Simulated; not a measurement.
A set of related cells and their volume per atom.

Cell A: Au (fcc, Fm-3m), 1 atom in the cell, k-point mesh 24×24×24 on the run's own vectors.
```xyz
1
Lattice="0.0000 2.0790 2.0790 2.0790 0.0000 2.0790 2.0790 2.0790 0.0000" Properties=species:S:1:pos:R:3 pbc="T T T"
Au     0.0000     0.0000     0.0000
```

Cell B: Au (hcp, P6₃/mmc), 2 atoms in the cell; this is a cell whose start was taken from, or built on, an entry of a structure database, and that this text hasn't matched to a measured one, k-point mesh 24×24×12 on the run's own vectors.
```
CELL_PARAMETERS angstrom
      2.91654     0.00000     0.00000
     -1.45827     2.52580     0.00000
      0.00000     0.00000     4.88831
ATOMIC_POSITIONS crystal
  Au 0.33333 0.66667 0.75000
  Au 0.66667 0.33333 0.25000
```

Cell C: Au (bcc, Im-3m), 1 atom in the cell; this is a cell whose start was taken from, or built on, an entry of a structure database, and that this text hasn't matched to a measured one, k-point mesh 26×26×26 on the run's own vectors.
```
Au
1.0
   -1.65181     1.65181     1.65181
    1.65181    -1.65181     1.65181
    1.65181     1.65181    -1.65181
Au
1
Direct
  0.00000   0.00000   0.00000
```

Computed with an electronic-structure code (plane waves, PAW), its PAW set soft_1. Each column's cells are at rest at that level. No structure search was made; lower ones may exist. The meshes named are those of the closing points.

Values (Å³):

```json
[
 {"cell": "A", "PBE": "17.97", "r2SCAN (own geometry)": "17.54"},
 {"cell": "B", "PBE": "18.01", "r2SCAN (own geometry)": "17.58"},
 {"cell": "C", "PBE": "18.03", "r2SCAN (own geometry)": "17.60"}
]
```

With PBE the value is lowest for A and highest for C. With r2SCAN (own geometry) the value is lowest for A and highest for C.

The program is a quantum-chemistry and plane-wave code.
